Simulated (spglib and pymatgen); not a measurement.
## LuGaAg in C2/m

Space group C2/m (No. 12); a = 10.434 Å, b = 4.530 Å, c = 7.009 Å, α = γ = 90.00°, β = 131.86°

```
atom  site  symmetry       x       y       z
----  ----  --------  ------  ------  ------
Lu      4i         m  0.0373  0.5000  0.2906
Ga      4i         m  0.1598  0.0000  0.1172
Ag      4i         m  0.1730  0.0000  0.7214
```

Problem. List all atoms of the conventional cell.

Solution. 12 atoms, in fractional coordinates:

```tsv
atom	x	y	z
Lu	0.0373	0.5000	0.2906
Lu	0.4627	0.0000	0.7094
Lu	0.5373	0.0000	0.2906
Lu	0.9627	0.5000	0.7094
Ga	0.1598	0.0000	0.1172
Ga	0.3402	0.5000	0.8828
Ga	0.6598	0.5000	0.1172
Ga	0.8402	0.0000	0.8828
Ag	0.1730	0.0000	0.7214
Ag	0.3270	0.5000	0.2786
Ag	0.6730	0.5000	0.7214
Ag	0.8270	0.0000	0.2786
```

The structure is the DFT-relaxed one (GGA, GGA+U or r2SCAN) of Materials Project entry mp-1222321. Worked out with spglib and pymatgen to 0.01 Å.
